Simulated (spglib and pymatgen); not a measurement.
```
Zr5FeSb3
1.0
    8.67346     0.00000     0.00000
   -4.33673     7.51144     0.00000
    0.00000     0.00000     5.79896
Zr Fe Sb
10 2 6
Cartesian
  6.45592   0.00000   1.44974
  2.21754   0.00000   4.34922
  3.22796   5.59099   4.34922
  1.10877   1.92045   1.44974
 -3.22796   5.59099   1.44974
 -1.10877   1.92045   4.34922
  0.00000   5.00762   2.89948
  4.33673   2.50381   2.89948
  4.33673   2.50381   0.00000
  0.00000   5.00762   0.00000
  0.00000   0.00000   2.89948
  0.00000   0.00000   0.00000
  3.39089   0.00000   1.44974
  5.28257   0.00000   4.34922
  1.69544   2.93660   4.34922
  2.64129   4.57484   1.44974
 -1.69544   2.93660   1.44974
 -2.64129   4.57484   4.34922
```

### Question
Compute the reciprocal basis b1, b2, b3 (a_i·b_j = 2π δ_ij).

### Answer
rows in 1/Å:
```
0.7244  0.4182  0.0000
0.0000  0.8365  0.0000
0.0000  0.0000  1.0835
```

Zone volume 0.6566 Å⁻³.

### Question
Reduce the Γ-centred 3×3×4 Monkhorst–Pack mesh by symmetry and time reversal: how many points are left?

### Answer
9 of 36.

### Question
Give a standard band path and its points in this reciprocal basis.

### Answer
This is not unique; one that fits is the path of Hinuma et al. (seekpath, lattice type hP2): Γ–M, M–K, K–Γ, Γ–A, A–L, L–H, H–A, L–M, H–K.

```csv
point,k1,k2,k3
Γ,0.0000,0.0000,0.0000
M,0.5000,0.0000,0.0000
K,0.3333,0.3333,0.0000
A,0.0000,0.0000,0.5000
L,0.5000,0.0000,0.5000
H,0.3333,0.3333,0.5000
```

Coordinates from mp-1189764 of the Materials Project (computed, not measured). Worked out with spglib and pymatgen to 0.01 Å.
